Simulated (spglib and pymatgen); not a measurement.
**Rb(FeAs)2 in I4/mmm**

Space group I4/mmm (No. 139); a = b = 3.6381 Å, c = 15.4226 Å, α = β = γ = 90.00°

```
atom  site  symmetry       x       y       z
----  ----  --------  ------  ------  ------
Rb      2a     4/mmm  0.0000  0.0000  0.0000
Fe      4d      -4m2  0.0000  0.5000  0.2500
As      4e       4mm  0.0000  0.0000  0.3495
```

All Fe atoms are moved by 0.15 Å along [010], the rest is kept.

Which space group has the crystal after this change?

Orthorhombic, point group mm2 (order 4, from 16), Pearson symbol oI10. (No energy is implied.) Sites in one of the equivalent settings:

Space group Imm2 (No. 44); a = c = 3.638 Å, b = 15.423 Å, α = β = γ = 90.00°

```json
[
 {"atom": "Rb", "site": "2a", "symmetry": "mm2", "x": "0.0000", "y": "0.0000", "z": "0.0000"},
 {"atom": "Fe", "site": "4d", "symmetry": "m..", "x": "0.0000", "y": "0.2500", "z": "0.5412"},
 {"atom": "As", "site": "4d", "symmetry": "m..", "x": "0.0000", "y": "0.3495", "z": "0.0000"}
]
```

Coordinates from mp-975359 of the Materials Project (computed, not measured). By spglib and pymatgen, symprec 0.01 Å.
